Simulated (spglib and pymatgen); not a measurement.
## V₉Ga₄Fe₃: one structure

An unreduced description of a crystal follows.

```cif
data_Fe3Ga4V9
_chemical_formula_sum 'Fe3 Ga4 V9'
_space_group_name_H-M_alt 'P 1'
_space_group_IT_number 1
_cell_length_a 10.57933
_cell_length_b 9.47991
_cell_length_c 10.56315
_cell_angle_alpha 153.825
_cell_angle_beta 143.524
_cell_angle_gamma 26.364
loop_
_space_group_symop_operation_xyz
  'x, y, z'
loop_
_atom_site_label
_atom_site_type_symbol
_atom_site_fract_x
_atom_site_fract_y
_atom_site_fract_z
_atom_site_occupancy
Fe1 Fe 0.74661 0.14030 0.41375 1
Fe2 Fe 0.74754 0.63578 0.41375 1
Fe3 Fe 0.00128 0.75652 0.91375 1
Ga1 Ga 0.24505 0.01554 0.41375 1
Ga2 Ga 0.75102 0.25824 0.91375 1
Ga3 Ga 0.24754 0.51314 0.41375 1
Ga4 Ga 0.75198 0.75746 0.91375 1
V1 V 0.74845 0.38823 0.41375 1
V2 V 0.50902 0.24970 0.91375 1
V3 V 0.99742 0.26159 0.91375 1
V4 V 0.25299 0.00871 0.66298 1
V5 V 0.25299 0.51025 0.16452 1
V6 V 0.24826 0.01381 0.16630 1
V7 V 0.24826 0.50871 0.66120 1
V8 V 0.49813 0.76104 0.91375 1
V9 V 0.74786 0.88851 0.41375 1
```

Problem. Determine the space group and list the independent atoms.

Solution. Monoclinic, point group m, Pearson symbol mP16; the primitive cell holds 16 atoms. Sites, in one of the equivalent choices of origin:

Space group Pm (No. 6); a = 4.6980 Å, b = 4.6595 Å, c = 9.4799 Å, α = 90.00°, β = 90.01°, γ = 90.00°

```json
[
 {"atom": "V", "site": "1b", "symmetry": "m", "x": "0.7478", "y": "0.5000", "z": "0.4989"},
 {"atom": "V", "site": "2c", "symmetry": "1", "x": "0.0033", "y": "0.2492", "z": "0.7523"},
 {"atom": "V", "site": "2c", "symmetry": "1", "x": "0.9986", "y": "0.2474", "z": "0.2494"},
 {"atom": "V", "site": "1a", "symmetry": "m", "x": "0.4988", "y": "0.0000", "z": "0.8766"},
 {"atom": "V", "site": "1a", "symmetry": "m", "x": "0.4982", "y": "0.0000", "z": "0.3762"},
 {"atom": "V", "site": "1b", "symmetry": "m", "x": "0.2594", "y": "0.5000", "z": "0.9986"},
 {"atom": "V", "site": "1b", "symmetry": "m", "x": "0.2485", "y": "0.5000", "z": "0.4990"},
 {"atom": "Ga", "site": "1b", "symmetry": "m", "x": "0.5023", "y": "0.5000", "z": "0.7493"},
 {"atom": "Ga", "site": "1b", "symmetry": "m", "x": "0.5014", "y": "0.5000", "z": "0.2491"},
 {"atom": "Ga", "site": "1a", "symmetry": "m", "x": "0.9954", "y": "0.0000", "z": "0.0005"},
 {"atom": "Ga", "site": "1a", "symmetry": "m", "x": "0.9979", "y": "0.0000", "z": "0.5006"},
 {"atom": "Fe", "site": "1a", "symmetry": "m", "x": "0.4970", "y": "0.0000", "z": "0.6268"},
 {"atom": "Fe", "site": "1a", "symmetry": "m", "x": "0.4979", "y": "0.0000", "z": "0.1232"},
 {"atom": "Fe", "site": "1b", "symmetry": "m", "x": "0.7516", "y": "0.5000", "z": "0.9977"}
]
```

The structure is the DFT-relaxed one (GGA, GGA+U or r2SCAN) of Materials Project entry mp-1216513. Worked out with spglib and pymatgen to 0.01 Å.
